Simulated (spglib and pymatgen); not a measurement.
**Rb2NaNiF6: one structure**

A powder of Rb2NaNiF6 is cubic.

Simulated powder pattern, Cu Kα, λ = 1.54184 Å (kinematic, ideal powder, no thermal factors, no anomalous dispersion; the 18 strongest lines at most, above 1 %, up to 2θ = 90°):

| 2θ (°) | I/Imax (%) |
|---|---|
| 18.04 | 16 |
| 20.85 | 3.5 |
| 29.66 | 100 |
| 34.93 | 3.2 |
| 36.54 | 29 |
| 42.44 | 50 |
| 47.75 | 2.7 |
| 52.63 | 38 |
| 56.10 | 3.4 |
| 61.58 | 28 |
| 64.74 | 2.2 |
| 65.77 | 1.8 |
| 69.83 | 18 |
| 73.78 | 7.6 |
| 77.65 | 8.6 |
| 80.52 | 1.6 |
| 85.25 | 21 |

### Question
Assign Miller indices and find the cell.

### Answer
With 1/d² = (h² + k² + l²)/a², the values of sin²θ stand in the ratios 3 : 4 : 8 : 11 : 12 : 16 : 20 : 24 : 27 : 32 : 35 : 36 : 40 : 44 : 48 : 51 : 56. Centring F, a = 8.5189 Å, b = 8.5189 Å, c = 8.5189 Å, α = 90.00°, β = 90.00°, γ = 90.00°. Lines: 18.04° (111), 20.85° (200), 29.66° (220), 34.93° (311), 36.54° (222), 42.44° (400), 47.75° (420), 52.63° (422), 56.10° (511)+(333), 61.58° (440), 64.74° (531), 65.77° (442)+(600), 69.83° (620), 73.78° (622), 77.65° (444), 80.52° (551)+(711), 85.25° (642). The structure behind the pattern has space group Fm-3m (No. 225); the lines alone need not fix it.

Structure: Materials Project mp-556353, relaxed with DFT. Analysis: spglib and pymatgen, 0.01 Å.
